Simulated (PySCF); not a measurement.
CH3BrF2Si. Atoms are numbered in the order given.

```xyz
8

C     -1.5816    -1.6114     0.0000
Si     0.0686    -0.8025     0.0000
F      0.9278    -1.2467     1.2872
F      0.9278    -1.2467    -1.2872
Br    -0.0686     1.3910     0.0000
H     -2.1525    -1.3168     0.8926
H     -2.1525    -1.3168    -0.8926
H     -1.4660    -2.7061     0.0000
```

Geometry optimised at PBE0-D3(BJ)/def2-SVP.

Computed with PySCF with PBE/def2-TZVP.

Symmetry labels are those of the subgroup Cs that the program uses (full group Cs).

**Question.** List the valence orbital energies around the gap with their symmetry. (An estimate is asked for; the answer gives what the named calculation found.)

**Answer.** 
```tsv
orbital	symmetry	energy (eV)
HOMO−7	A"	-10.75
HOMO−6	A'	-10.54
HOMO−5	A"	-10.31
HOMO−4	A'	-9.95
HOMO−3	A"	-9.92
HOMO−2	A'	-8.62
HOMO−1	A"	-7.70
HOMO	A'	-7.66
LUMO	A'	-0.49
LUMO+1	A"	0.17
LUMO+2	A'	0.37
LUMO+3	A'	0.60
```
